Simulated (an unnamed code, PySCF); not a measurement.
Reaction (SMILES): CCC[C@H](C)O → [CH2]CC + C[CH]O (the C-C bond at the site shown breaks; other sites are not compared here)
Each molecule is optimised on its own at B3LYP-D3(BJ)/def2-TZVP (unnamed code), one conformer each, not searched for the lowest. Frequencies are from the unnamed code or PySCF.

Quantity: bond dissociation energy (enthalpy at 298 K, with B3LYP-D3(BJ) rigid-rotor harmonic-oscillator terms), in kcal/mol. Correlated levels leave the core frozen unless marked. Open shells are spin-unrestricted. No spin-orbit coupling. No relativistic terms. CBS marks a two-point X^-3 extrapolation of the correlation energy; Hartree-Fock from the larger set. The bracket is a focal-point correction in the basis named.

RI-MP2/CBS(cc-pVTZ,cc-pVQZ)+[CCSD(T)-MP2]/cc-pVTZ (unnamed code) gives 87.6 kcal/mol.

Task: Another calculation gave 85.7 kcal/mol. Which level was it?
(A) LC-wPBE/def2-TZVPD (unnamed code)
(B) B97M-V/def2-TZVPD (unnamed code)
(C) BLYP/def2-TZVPD (unnamed code)
(D) wB97M-V/def2-TZVPD (unnamed code)

Result: D, wB97M-V/def2-TZVPD (unnamed code). The others give 79.4 (LC-wPBE), 82.4 (B97M-V), 71.2 (BLYP) kcal/mol.
